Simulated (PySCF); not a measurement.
Positional isomers: butadiene amino+boryl. Gas-phase values, no solvent. One relaxed conformer stands for each flexible species; it need not be the lowest. Strings in code marks are SMILES.

Excitations are Tamm–Dancoff values on a coarser integration grid. The basis has no diffuse functions, so Rydberg states are missing or too high.

A: `B/C=C/C=C\N`
B: `B/C=C(/N)C=C`
C: `B/C(C=C)=C\N`
D: `B/C=C\C=C/N`
E: `B/C=C/C=C/N`
F: `BC(=C)/C=C\N`

Q: Order them by HOMO–LUMO gap (lowest first) at the level PySCF 2.14.0 with PBE-D3(BJ)/def2-TZVP // PBE0-D4/def2-TZVP.

A: F (2.05 eV), D (2.49 eV), C (2.55 eV), A (2.63 eV), E (2.81 eV), B (3.02 eV)
